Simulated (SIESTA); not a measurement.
## Input and output of a self-consistent single point for BaPdO3 (P1, 5 atoms in the cell) (SIESTA)

Method of the run: GGA PBEsol, numerical atomic orbitals DZP, PseudoDojo PBEsol standard norm-conserving potentials (rewritten from UPF to PSML) run with SIESTA.

Input as run:

```
# files in the folder: Ba.psml Pd.psml O.psml (PseudoDojo PBEsol standard)
SystemName  BaPdO3
SystemLabel bapdo3

NumberOfAtoms                5
NumberOfSpecies              3
%block ChemicalSpeciesLabel
  1 56 Ba
  2 46 Pd
  3 8 O
%endblock ChemicalSpeciesLabel
LatticeConstant              1.0 Bohr
%block LatticeVectors
     7.801299669    0.000000000    0.000000000
     0.000000000    7.801299669    0.000000000
     0.000000000    0.000000000    7.801299669
%endblock LatticeVectors
AtomicCoordinatesFormat      Bohr
%block AtomicCoordinatesAndAtomicSpecies
     0.069806029    0.035737754    0.020330187  1
     3.866690777    3.866402129    3.901890241  2
    -0.008948091    3.873961588    3.819212067  3
     3.889525181    0.043219200    3.932611759  3
     3.884875606    3.882621031    0.027897448  3
%endblock AtomicCoordinatesAndAtomicSpecies

XC.functional                GGA
XC.authors                   PBEsol
PAO.BasisSize                DZP
PAO.EnergyShift              0.005 Ry
MeshCutoff                   300 Ry
%block kgrid.MonkhorstPack
    5   0   0  0.0
    0   5   0  0.0
    0   0   5  0.0
%endblock kgrid.MonkhorstPack
OccupationFunction           MP
OccupationMPOrder            0
ElectronicTemperature        1160.45 K

MaxSCFIterations             150
SCF.Mixer.Method             Broyden
SCF.Mixer.Weight             0.1
SCF.Mixer.History            6
SCF.DM.Tolerance             1.0E-05
Diag.ParallelOverK           true
WriteForces                  true
```

Log, with long lists cut:

```
reinit: Reading from file input.fdf

reinit: System Name: BaPdO3
reinit: System Label: bapdo3

coor:   Atomic-coordinates input format  =     Cartesian coordinates
coor:                                            (in Bohr units)

siesta: Atomic coordinates (Bohr) and species
siesta:      0.06981   0.03574   0.02033  1        1
siesta:      3.86669   3.86640   3.90189  2        2
siesta:     -0.00895   3.87396   3.81921  3        3
siesta:      3.88953   0.04322   3.93261  3        4
siesta:      3.88488   3.88262   0.02790  3        5

siesta: System type = bulk

initatomlists: Number of atoms, orbitals, and projectors:      5    67    75

siesta: ******************** Simulation parameters ****************************
redata: Spin configuration                          = none
redata: Time-Reversal Symmetry                      = T
redata: Number of Atomic Species                    =        3
redata: Mesh Cutoff                                 =   300.0000 Ry
redata: Net charge of the system                    =     0.0000 |e|
redata: Min. number of SCF Iter                     =        0
redata: Max. number of SCF Iter                     =      150
redata: SCF convergence failure will abort job
redata: SCF mix quantity                            = Hamiltonian
redata: Mix DM or H after convergence               =   F
redata: Recompute H after scf cycle                 =   F
redata: Mix DM in first SCF step                    =   T
redata: No kicks to SCF
redata: DM Mixing Weight for Kicks                  =     0.5000
redata: Require Harris convergence for SCF          =   F
redata: Harris energy tolerance for SCF             =     0.000100 eV
redata: Require DM convergence for SCF              =   T
redata: DM tolerance for SCF                        =     0.000010
redata: Require EDM convergence for SCF             =   F
redata: EDM tolerance for SCF                       =     0.001000 eV
redata: Require H convergence for SCF               =   T
redata: Hamiltonian tolerance for SCF               =     0.001000 eV
redata: Require (free) Energy convergence for SCF   =   F
redata: (free) Energy tolerance for SCF             =     0.000100 eV
redata: Using DFT-D3 dispersion                     =   F
redata: Using Saved Data (generic)                  =   F
redata: Method of Calculation                       = Diagonalization
redata: Electronic Temperature                      =  1160.4500 K
redata: Number of TDED substeps                     =        3
redata: Dynamics option                             = Single-point calculation
redata: Save all siesta data in one NC              =   F
redata: ***********************************************************************

%block SCF.Mixers
  Broyden
%endblock SCF.Mixers

%block SCF.Mixer.Broyden
  # Mixing method
  method broyden

  # Mixing options
  weight 0.1000
  weight.linear 0.1000
  weight.prime 0.1000
  history 6
%endblock SCF.Mixer.Broyden

DM_history_depth set to one: no extrapolation allowed by default for geometry relaxation
Size of DM history Fstack: 1
Total number of electrons:    46.000000
Total ionic charge:    46.000000

* ProcessorY, Blocksize:    1  64

* Orbital distribution balance (max,min):    67    67

 Kpoints in:           75 . Kpoints trimmed:           63

siesta: k-grid: Number of k-points = 63
siesta: k-points from Monkhorst-Pack grid
siesta: k-cutoff (effective) =    10.321 Ang
siesta: k-point supercell and displacements
siesta: k-grid:     5     0     0      0.000
siesta: k-grid:     0     5     0      0.000
siesta: k-grid:     0     0     5      0.000

diag: Algorithm                                     = D&C
diag: Parallel over k                               =   F
diag: Use parallel 2D distribution                  =   F
diag: Parallel block-size                           = 64
diag: Parallel distribution                         =     1 x     1
diag: Used triangular part                          = Lower
diag: Absolute tolerance                            =  0.100E-15
diag: Orthogonalization factor                      =  0.100E-05
diag: Memory factor                                 =  1.0000

superc: Internal auxiliary supercell:     5 x     5 x     5  =     125
superc: Number of atoms, orbitals, and projectors:    625   8375   9375

                        Single-point calculation

superc: Internal auxiliary supercell:     5 x     5 x     5  =     125
superc: Number of atoms, orbitals, and projectors:    625   8375   9375

outcell: Unit cell vectors (Ang):
        4.128270    0.000000    0.000000
        0.000000    4.128270    0.000000
        0.000000    0.000000    4.128270

outcell: Cell vector modules (Ang)   :    4.128270    4.128270    4.128270
outcell: Cell angles (23,13,12) (deg):     90.0000     90.0000     90.0000
outcell: Cell volume (Ang**3)        :     70.3565
new_DM -- step:     1
Initializing Density Matrix...

Attempting to read DM from file... Failed...
DM filled with atomic data:

InitMesh: MESH = 48 x 48 x 48 = 110592
InitMesh: Mesh cutoff (required, used) =   300.000   373.636 Ry

stepf: Methfessel-Paxton step function
       Using Hermite-Gauss polynomials of order  0

        iscf     Eharris(eV)        E_KS(eV)     FreeEng(eV)     dDmax    Ef(eV) dHmax(eV)
   scf:    1    -5714.377212    -5760.756919    -5760.776883  1.418260 -7.138911 16.712958
   scf:    2    -5777.581027    -5770.329125    -5770.356373  0.303764 -7.882169  8.393313
   scf:    3    -5772.334951    -5773.989351    -5774.041468  0.446923 -8.171375  3.812073
   scf:    4    -5767.979160    -5771.501338    -5771.563274  0.126719 -8.200011  9.556447
   scf:    5    -5773.084156    -5772.327002    -5772.385909  0.033567 -8.158268  8.003280
   scf:    6    -5774.647083    -5774.367445    -5774.419663  0.150865 -7.749495  0.359273
   [... 10 lines left out ...]
   scf:   17    -5774.376776    -5774.376776    -5774.428828  0.000018 -7.765912  0.000529
   scf:   18    -5774.376776    -5774.376776    -5774.428828  0.000033 -7.765875  0.000502
   scf:   19    -5774.376776    -5774.376776    -5774.428828  0.000010 -7.765860  0.000427
   scf:   20    -5774.376776    -5774.376776    -5774.428828  0.000019 -7.765830  0.000415
   scf:   21    -5774.376776    -5774.376776    -5774.428828  0.000009 -7.765817  0.000359

SCF Convergence by DM+H criterion
max |DM_out - DM_in|         :     0.0000093710
max |H_out - H_in|      (eV) :     0.0003589325
SCF cycle converged after 21 iterations

Using DM_out to compute the final energy and forces

siesta: E_KS(eV) =            -5774.3768

siesta: E_KS - E_eggbox =     -5774.3768

siesta: Atomic forces (eV/Ang):
     1   -0.225313   -0.142109   -0.055838
     2    0.240504    0.438428    0.148335
     3   -0.098124    0.098689    0.109475
     4    0.040133   -0.467227    0.018239
     5    0.045083    0.090482   -0.214671
   Tot    0.002284    0.018265    0.005540
   Max    0.467227
   Res    0.208813    sqrt( Sum f_i^2 / 3N )
   Max    0.467227    constrained

Stress tensor Voigt[x,y,z,yz,xz,xy] (kbar):       33.95       31.95       34.38       -0.37        0.23       -0.45
(Free)E + p*V (eV/cell)    -5775.8968
Target enthalpy (eV/cell)    -5774.4288

siesta: Program's energy decomposition (eV):
siesta: Ebs     =     -1116.442160
siesta: Eions   =      8138.694838
siesta: Ena     =      1192.187304
siesta: Ekin    =      2292.474497
siesta: Enl     =       -65.605051
siesta: Eso     =         0.000000
siesta: Edftu   =         0.000000
siesta: DEna    =        10.766476
siesta: DUscf   =         1.746099
siesta: DUext   =         0.000000
siesta: Ex      =      -991.214748
siesta: Ec      =       -76.036516
siesta: Exc     =     -1067.251263
siesta: Eharris =     -5774.376776
siesta: Etot    =     -5774.376776
siesta: FreeEng =     -5774.428828

siesta: Atomic forces (eV/Ang):
siesta:      1   -0.225313   -0.142109   -0.055838
siesta:      2    0.240504    0.438428    0.148335
siesta:      3   -0.098124    0.098689    0.109475
siesta:      4    0.040133   -0.467227    0.018239
siesta:      5    0.045083    0.090482   -0.214671
siesta: ----------------------------------------
siesta:    Tot    0.002284    0.018265    0.005540

siesta: Stress tensor (static) (eV/Ang**3):
siesta:     0.021191   -0.000284    0.000145
siesta:    -0.000284    0.019942   -0.000231
siesta:     0.000145   -0.000231    0.021460

siesta: Cell volume =         70.356509 Ang**3

siesta: Pressure (static):
siesta:                Solid            Molecule  Units
siesta:          -0.00022724         -0.00035422  Ry/Bohr**3
siesta:          -0.02086437         -0.03252320  eV/Ang**3
siesta:         -33.42840586        -52.10790700  kBar
```

The run converged in 21 iterations.

The starting cell comes from a database of computed structures (which also holds hypothetical and non-ambient phases and stackings), without a prior relaxation at this level. Its atoms were displaced at random from the sites of space group no. 221. Spin polarisation is off. Values carry the incompleteness of an atom-centred basis. With a pressure of about -3 GPa the cell is away from its equilibrium volume at this level.

Cost on one core of a shared machine: roughly 60 s.
